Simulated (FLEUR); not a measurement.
FLEUR run on InP (F-43m, 2 atoms in the cell): self-consistent single point.

Computed with PBEsol, all-electron FLAPW (FLEUR), scalar-relativistic valence in FLEUR.

```
InP
1.0
    0.00000     2.93500     2.93500
    2.93500     0.00000     2.93500
    2.93500     2.93500     0.00000
In P
1 1
Direct
  0.00000   0.00000   0.00000
  0.25000   0.25000   0.25000
```

Reference input (self-consistent single point, DFT, PBE, all-electron FLAPW (FLEUR), scalar-relativistic valence): Kmax = 4.6 1/bohr; GmaxXC = 16.1 1/bohr; xcFunctional = pbe; jspins = 1; l_soc = F; mode = hist; fermiSmearingEnergy = 0.00073499 Htr; mesh (inpgen div1-3) = 7 7 7; inpgen gamma flag = false; Gmax = 16.1 1/bohr; numbands = 0; maxIterBroyd = 25. This run's input differs from it in these lines:

```diff
@@ -14,2 +14,3 @@
 &comp jspins=1 /
+&exco xctyp='PBEs' /
 &kpt div1=7 div2=7 div3=7 /
@@ -26,3 +27,3 @@
       <coreElectrons ctail="T" frcor="F" kcrel="0" coretail_lmax="0"/>
-      <xcFunctional name="pbe" relativisticCorrections="F"/>
+      <xcFunctional name="PBEs" relativisticCorrections="F"/>
       <magnetism jspins="1"/>
```

Output (repeated stretches shortened):

```
 Iteration:     1   Distance:       7.53658563 me/bohr^3
 Iteration:     2   Distance:       6.86190685 me/bohr^3
 Iteration:     3   Distance:       3.53802464 me/bohr^3
 Iteration:     4   Distance:       1.08278360 me/bohr^3
 Iteration:     5   Distance:       0.80310190 me/bohr^3
   [... 5 lines left out ...]
 Iteration:    11   Distance:       0.00027528 me/bohr^3
 Iteration:    12   Distance:       0.00029015 me/bohr^3
 Iteration:    13   Distance:       0.00005185 me/bohr^3
 Iteration:    14   Distance:       0.00000739 me/bohr^3
 Run finished successfully
 Stop message:
   Structural relaxation: Done

[file out, last iteration]
             iter=     15
[...]
          total density-effective poten   -1.0250891191E+04
          total charge density-energy d   -1.7996826553E+02
 Updated energy parameters for spin:           1
[...]
 fermi energy and band-weighting factors:

[...]
FERMIE:
          first approx. to ef    (T=0)  :   0.193237 htr   (energy of the highest occ. eigenvalue)
          number of occ. states  (T=0)  :        270
          first approx. to seigv (T=0)  :  -3.053875 htr
          sum of weights of occ. states :   9.000000
          sum of semicore charge        :   0.000000 e
FERHIS:  Fermi-Energy by histogram:
          bandgap                     :   0.021700 htr
   [... lines left out ...]
          charge neutrality (T=0)     :   0.000000    (zero if the highest occ. eigenvalue is "entirely" occupied)
 Direct bandgap for spin            1 :    2.1699949362856602E-002  Htr
 ---->    free energy=                     -6222.1823311691 htr
   [... lines left out ...]
      extrapolation for T->0
 ---->    total electron energy=           -6222.1823311691 htr
 ***** TOTAL FORCES ON ATOMS *****
 TOTAL FORCE FOR ATOM TYPE=  1  X=  0.000   Y=  0.000   Z=  0.000
                       FX_TOT= 0.000000 FY_TOT= 0.000000 FZ_TOT= 0.000000
 TOTAL FORCE FOR ATOM TYPE=  2  X=  2.773   Y=  2.773   Z=  2.773
                       FX_TOT= 0.000000 FY_TOT= 0.000000 FZ_TOT= 0.000000
 Structural relaxation: Done
```

The run converged in 14 iterations. FLEUR gives forces in its relaxation mode, with a further iteration, so its stop message speaks of a relaxation. Against the reference run the gap on the mesh goes from 0.689 to 0.590 eV.

The starting cell has typed, rounded lattice constants, without a prior relaxation at this level. Values depend on the basis (sphere radii, cutoffs, local orbitals), which need not be converged.

Cost on one core of a shared machine: roughly 70 s.
